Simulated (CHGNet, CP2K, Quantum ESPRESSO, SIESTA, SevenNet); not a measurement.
# Binding in graphene on Cu(111) (48 atoms), from plane waves to learned potentials

How much energy holds the two parts of graphene on Cu(111) (48 atoms) together at one geometry, and how far do cheaper bases, tight binding and learned potentials lie from plane waves?

The results are calculated values.

**1. Set-up**

The cell holds 48 atoms (32 Cu and 16 C), with edges of 8.89, 4.93 and 24.55 Å. Recipe: 1 layer(s) of graphene at its own lattice constant on a slab of Cu(111) strained in the plane by up to 4.0 % to a common cell of 42 Å^2; gaps of 3.25 Å as starting values, 15 Å of vacuum, lowest layers held; not relaxed, displaced by a Gaussian of 0.01 Å. Lattice constants are starting values near those of PBE. Regions: Cu(111), 32 atoms; graphene, 16 atoms.

**2. The reference input**

Quantum ESPRESSO 7.5: Kohn-Sham DFT, PBE+D3(BJ), SSSP efficiency 1.3.0 pseudopotentials, plane waves. Its input, pw.in, for the unchanged cell:

```
&control
  calculation = 'scf'
  pseudo_dir = './pseudo'
  outdir = './tmp'
  disk_io = 'none'
  tprnfor = .true.
/
&system
  ibrav = 0
  nat = 48
  ntyp = 2
  ecutwfc = 60
  ecutrho = 480
  nosym = .true.
  occupations = 'smearing'
  smearing = 'fd'
  degauss = 0.003675
  vdw_corr = 'dft-d3'
  dftd3_version = 4
  dftd3_threebody = .false.
/
&electrons
  conv_thr = 2.4e-07
  electron_maxstep = 100
  mixing_beta = 0.2
  mixing_mode = 'local-TF'
  diagonalization = 'david'
/
ATOMIC_SPECIES
Cu 63.546 Cu.upf
C 12.011 C.upf
CELL_PARAMETERS angstrom
8.89489 0.00000 0.00000
1.36845 4.74043 0.00000
0.00000 0.00000 24.54600
ATOMIC_POSITIONS crystal
Cu 0.66869 0.66538 0.30533
Cu 0.74851 0.87683 0.39011
Cu 0.83554 0.58173 0.47668
Cu 0.66591 0.66975 0.56121
[... 42 atom lines left out ...]
C 0.75089 0.87510 0.69438
C 0.91627 0.79350 0.69476
K_POINTS automatic
1 2 1 0 0 0
```

```console
$ OMP_NUM_THREADS=1 mpirun -np 4 pw.x -in pw.in > output.txt
```

It took 17 min on 4 MPI ranks of Arm Neoverse V2, shared host; peak memory 7 GiB.

It converged with an r.m.s. force component of 0.38 eV/Å.

**3. Programs and settings**

Every level solves the same cells as single points, and levels with atom-centred bases add cells with ghost atoms. CPU time is summed over a level's finished runs, on a host shared with the other runs, so it is rough; the force column is the median over cells of the r.m.s. difference of force components from the reference.

```
                       level                       basis or training data  k-points  runs finished  CPU time  peak memory (GiB)  force difference (meV/Å)
              QE, PBE+D3(BJ)      plane waves, SSSP efficiency, 60/480 Ry     1×2×1         3 of 3       2 h                7.0                 reference
CP2K double zeta, PBE+D3(BJ)   DZVP-MOLOPT-SR, GTH-PBE potentials, 800 Ry     1×2×1         5 of 5         -                  -                        40
       CP2K double zeta, LDA  DZVP-MOLOPT-SR, GTH-PADE potentials, 800 Ry     1×2×1         5 of 5         -                  -                        75
               CHGNet r2SCAN            trained on r2SCAN plane-wave data         -         3 of 3         -                  -                       241
                  SevenNet 0           trained on PBE(+U) plane-wave data         -         3 of 3         -                  -                       242
```

The reference's own r.m.s. force component runs from 124 to 640 meV/Å over these cells.

**4. Interaction energy**

Whole cell less its two parts, each frozen at its place in the whole and solved in the same cell at the same level, so that each level's energy zero cancels. The face is 42.17 Å²; the nearest atoms of the two parts stand 3.22 Å apart. Counterpoise: each part solved again with the other's basis functions left in place, without its atoms.

| level | interaction (eV) | per area (meV/Å²) | with counterpoise (meV/Å²) | pairwise dispersion term (meV/Å²) | the rest (meV/Å²) | net force on the upper part, outwards (eV/Å) |
| --- | --- | --- | --- | --- | --- | --- |
| QE, PBE+D3(BJ) | -1.437 | -34.1 | - | -39.8 | 5.7 | -0.09 |
| CP2K double zeta, PBE+D3(BJ) | -1.601 | -38.0 | -34.8 | -41.0 | 3.0 | -0.16 |
| CP2K double zeta, LDA | -0.655 | -15.5 | -12.7 | - | - | -0.06 |
| CHGNet r2SCAN | -0.941 | -22.3 | - | - | - | 0.16 |
| SevenNet 0 | 0.402 | 9.5 | - | - | - | 0.19 |

The rest is the uncorrected interaction less the dispersion term. Worked for the reference: -96802.5577 eV for the whole, less -92784.7331 and -4016.3871 eV for the parts, leaves -1.4375 eV; over 42.17 Å² that is -34.1 meV/Å², or -0.55 J/m².

**5. What came out**

With plane waves (PBE+D3(BJ)) the parts bind by 34.1 meV/Å² at this geometry: the dispersion term gives -39.8 and the rest 5.7 meV/Å². CP2K double zeta, PBE+D3(BJ) gives -38.0 meV/Å²; counterpoise takes 3.1 off the binding and leaves -34.8, closer to the reference. Its dispersion term differs from the reference's by -1.2 meV/Å², though both are named alike; with each dispersion term taken off, the counterpoise value is 6.1 against the reference's 5.7. Other functionals: CP2K double zeta, LDA -15.5 (-12.7 with counterpoise) meV/Å², to be set against -38.0 (-34.8 with counterpoise) for PBE+D3(BJ) in the same program and basis.

The learned potentials give -22.3 (CHGNet r2SCAN) and 9.5 (SevenNet 0) meV/Å². They carry no dispersion term, so the fair yardstick is the reference without it, 5.7 meV/Å² (a potential trained on r2SCAN data answers to another functional). CHGNet r2SCAN lies over 10 meV/Å² from it.

Caveats: The parts are frozen, so their deformation isn't counted. Without counterpoise, atom-centred bases tend to overbind, since each part borrows the other's functions; counterpoise can overcorrect a small basis. The parts also feel their periodic images across the vacuum, and no dipole correction is made. No level relaxed the geometry, so these aren't equilibrium binding energies. The cell is under 6 Å thick along one periodic direction, so every atom has periodic images of itself close by, which move with it. The reference isn't exact: its cutoffs and mesh weren't converged further here. The learned potentials mimic data converged in k, so the sampling error of the reference's coarse mesh counts against them here, while programs on the same mesh share it. The reference has no spin polarisation, so local moments can't form. Where levels are smeared, the DFT runs use Fermi–Dirac occupations at 580 K (0.05 eV), and energies are free energies.

[Logs are printed without paths, hosts, clocks, repeated set-up lines and the standing remarks that a program may print on its own settings, such as how far it seeks lower states.]

[Hosts, paths, dates, database ids (printed as entryN), source tags and the programs' standing remarks are cut or masked in the printed files.]
